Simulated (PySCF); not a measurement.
Gas-phase reaction: H2SiNH + HCl = SiH2ClNH2

Method: PySCF energies plus ideal-gas RRHO corrections (1 bar). † marks an energy on the PBE0/def2-TZVP geometry and frequencies; other levels use their own. MP2 freezes the core. All species are closed-shell singlets. H2SiNH, SiH2ClNH2: computed as isolated molecules; such fragments, hydroxides, amides, oligomers or adducts are transient or little studied in the gas. MP2 isn't extrapolated to the basis-set limit.

```csv
level,"ΔH°(298 K), kJ"
BLYP/def2-TZVP†,[?]
MP2/def2-SVP†,-307
MP2/def2-TZVPP†,[?]
PBE/def2-SVP,-304
PBE/def2-TZVP†,[?]
PBE0/def2-QZVP†,-322
PBE0/def2-SVP†,-328
PBE0/def2-TZVP,[?]
r2SCAN/def2-TZVP†,-320
ωB97M-V/def2-TZVP†,-323
```

Q: Fill in the missing entries.

A: 
- BLYP/def2-TZVP†, ΔH°(298 K), kJ: -274
- MP2/def2-TZVPP†, ΔH°(298 K), kJ: -315
- PBE/def2-TZVP†, ΔH°(298 K), kJ: -299
- PBE0/def2-TZVP, ΔH°(298 K), kJ: -324
